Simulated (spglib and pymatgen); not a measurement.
Space group Cmmm (No. 65); a = 5.7714 Å, b = 7.8620 Å, c = 2.8347 Å, α = β = γ = 90.00°

| atom | site | symmetry | x | y | z |
|---|---|---|---|---|---|
| Cd | 2a | mmm | 0.0000 | 0.0000 | 0.0000 |
| Pt | 2b | mmm | 0.0000 | 0.5000 | 0.0000 |
| Pt | 4f | ..2/m | 0.2500 | 0.2500 | 0.5000 |

Question: Expand the sites to the full conventional cell.

Answer: 8 atoms, in fractional coordinates:

| atom | x | y | z |
|---|---|---|---|
| Cd | 0.0000 | 0.0000 | 0.0000 |
| Cd | 0.5000 | 0.5000 | 0.0000 |
| Pt | 0.0000 | 0.5000 | 0.0000 |
| Pt | 0.5000 | 0.0000 | 0.0000 |
| Pt | 0.2500 | 0.2500 | 0.5000 |
| Pt | 0.2500 | 0.7500 | 0.5000 |
| Pt | 0.7500 | 0.2500 | 0.5000 |
| Pt | 0.7500 | 0.7500 | 0.5000 |

Coordinates from mp-1067236 of the Materials Project (computed, not measured). Analysis: spglib and pymatgen, 0.01 Å.
